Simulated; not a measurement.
The crystal is AlSe (GaSe type monolayer).

The cell holds 4 atoms: 2 Al and 2 Se. Cell: a = 3.736 Å, b = 3.736 Å, c = 33.000 Å, α = 90.0°, β = 90.0°, γ = 120.0°. Vacuum lies along c.

```xyz
4
Lattice="3.7355 0.0000 0.0000 -1.8678 3.2350 0.0000 0.0000 0.0000 33.0000" Properties=species:S:1:pos:R:3
Al    0.0000    2.1567   17.7821
Al    0.0000    2.1567   15.2179
Se    1.8678    1.0783   18.9549
Se    1.8678    1.0783   14.0451
```

The structure was relaxed with PBE-D3(BJ). In the band run's own cell and settings the largest force is 0.09 eV/Å. The runs that relaxed it are not among those shown.

Gaps computed with an electronic-structure code without a self-energy: PBE 2.04 eV and HSE06 2.75 eV.

Q: Estimate the G0W0@PBE gap with 6×6×1 mesh, 320 empty bands, screening to 50 eV, PAW set soft_1 files.

About 3.27 eV: on its mesh the run moves the gap from 2.06 eV by +1.22 eV. A band edge moves to another state on the way. Among the scalar-relativistic levels given, HSE06 is nearest (−0.52 eV). Bands and cutoff are finite, so the gap is not at the basis limit. The miss can reach some tenths of an eV and take either sign; the mesh is an error of its own. The mesh in the plane is coarse for a sheet; gap and any exciton binding can still move on denser ones. The many-body steps are scalar-relativistic: spin-orbit coupling is not in them.

Measured cost of this study's runs, whether or not they are used above (AlSe, 4 atoms, k-mesh 6×6×1, cutoff 420 eV), all on 4 threads of Arm Neoverse V2, shared host:

| run | level | empty bands | screening cutoff | frequencies | wall time |
| --- | --- | --- | --- | --- | --- |
| SCF and bands | PBE | – | – | – | 4.3 s |
| G0W0 | PBE | 320 | 50 eV | contour deformation | 2.2 min |
| SCF and bands | HSE06 | – | – | – | 83 s |

[Paths, hosts, dates, memory and timing lines, banners, echoed tables and standing remarks are left out of the program output.]

[Logs are printed without paths, hosts, clocks, repeated set-up lines and the standing remarks that a program may print on its own settings, such as how far it seeks lower states.]

[Runs of the session that timed out or met a known fault of the program may be left out.]

[Cells called generated may have been cut or substituted from an entry of the Crystallography Open Database or the Materials Project.]

[Hosts, paths, dates, database ids (printed as entryN), source tags and the programs' standing remarks are cut or masked in the printed files.]
